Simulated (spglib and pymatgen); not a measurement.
Here is the system:

```
Ce2B4(IrRh)3
1.0
    5.51779     0.00000     0.00000
    0.00000     3.10182     0.00000
   -0.00225     0.00000     9.55130
Ce B Ir Rh
2 4 3 3
Direct
  0.74990   0.00000   0.75020
  0.25010   0.00000   0.24980
  0.75000   0.00000   0.41670
  0.25000   0.00000   0.58330
  0.25010   0.00000   0.91650
  0.74990   0.00000   0.08350
  0.75000   0.50000   0.24970
  0.25000   0.50000   0.75030
  0.00000   0.50000   0.50000
  0.50000   0.50000   0.00000
  0.50000   0.50000   0.50000
  0.00000   0.50000   0.00000
```

Q: What is the symmetry of this crystal? Give space group, standard cell and sites.

A: Monoclinic, point group 2/m, Pearson symbol mP12; the primitive cell holds 12 atoms. Sites, in one of the equivalent choices of origin:

Space group P2/m (No. 10); a = 5.5178 Å, b = 3.1018 Å, c = 9.5513 Å, α = 90.00°, β = 90.01°, γ = 90.00°

| atom | site | symmetry | x | y | z |
|---|---|---|---|---|---|
| Ce | 2m | m | 0.2501 | 0.0000 | 0.2498 |
| B | 2m | m | 0.2500 | 0.0000 | 0.5833 |
| B | 2m | m | 0.7499 | 0.0000 | 0.0835 |
| Ir | 2n | m | 0.2500 | 0.5000 | 0.7503 |
| Ir | 1f | 2/m | 0.0000 | 0.5000 | 0.5000 |
| Rh | 1e | 2/m | 0.5000 | 0.5000 | 0.0000 |
| Rh | 1h | 2/m | 0.5000 | 0.5000 | 0.5000 |
| Rh | 1b | 2/m | 0.0000 | 0.5000 | 0.0000 |

The structure is the DFT-relaxed one (GGA, GGA+U or r2SCAN) of Materials Project entry mp-1226873. By spglib and pymatgen, symprec 0.01 Å.
